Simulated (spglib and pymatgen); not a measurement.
Simulated powder pattern, Co Kα, λ = 1.79026 Å (kinematic, ideal powder, no thermal factors, no anomalous dispersion; the 14 strongest lines at most, above 1 %, up to 2θ = 90°):

| 2θ (°) | I/Imax (%) |
|---|---|
| 21.72 | 100 |
| 42.15 | 39 |
| 44.13 | 11 |
| 44.27 | 3.9 |
| 51.46 | 78 |
| 56.49 | 12 |
| 68.73 | 13 |
| 68.84 | 1.6 |
| 75.65 | 21 |
| 75.85 | 20 |
| 79.81 | 13 |

Q: Which structure gives this pattern?
A) LiTaO3, R3c, hexagonal axes (No. 161), a = b = 5.1340 Å, c = 13.8163 Å, α = β = 90.00°, γ = 120.00°
B) Li2MnO2, P-3m1 (No. 164), a = b = 3.1735 Å, c = 5.2335 Å, α = β = 90.00°, γ = 120.00°
C) LiCrO2, R-3m, hexagonal axes (No. 166), a = b = 2.9193 Å, c = 14.2527 Å, α = β = 90.00°, γ = 120.00°
D) CrClO, Pmmn, origin choice 1 (No. 59), a = 3.1901 Å, b = 3.8666 Å, c = 7.9525 Å, α = β = γ = 90.00°

A: C, LiCrO2, R-3m, hexagonal axes (No. 166), a = b = 2.9193 Å, c = 14.2527 Å, α = β = 90.00°, γ = 120.00°

Other candidates: LiTaO3, DFT-relaxed, Materials Project mp-3666; Li2MnO2, DFT-relaxed, Materials Project mp-19279; CrClO, DFT-relaxed, Materials Project mp-22946.

Coordinates from mp-18793 of the Materials Project (computed, not measured). By spglib and pymatgen, symprec 0.01 Å.
